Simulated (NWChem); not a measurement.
Species: C$_{2}$H$_{3}$ClF$_{2}$Si; SMILES F[SiH2]/C(F)=C\Cl

```xyz
9

F      0.4763     2.6074     0.0000
Si     0.8611     1.0308     0.0000
C     -0.7869     0.0985     0.0000
F     -1.9041     0.8319     0.0000
C     -0.8907    -1.2339     0.0000
Cl     0.5374    -2.2008     0.0000
H      1.6364     0.7310     1.2312
H      1.6364     0.7310    -1.2312
H     -1.8394    -1.7761     0.0000
```
Atoms are numbered in this order, from 1.

Program: NWChem. Coordinates come from a PBE0/def2-SVP optimisation. Level: PBE0/def2-SVP with SMD (1 M gas to 1 M solution), gas-phase geometry. Reactions with the solvent are ignored.

### Question
Among these, which solvent gives the lowest value of “dipole in solution (D)”?
A. tetrahydrofuran
B. 1,4-dioxane
C. water
D. acetone

### Answer
B, 1,4-dioxane. Values: 1,4-dioxane 1.89; tetrahydrofuran 2.04; acetone 2.08; water 2.10
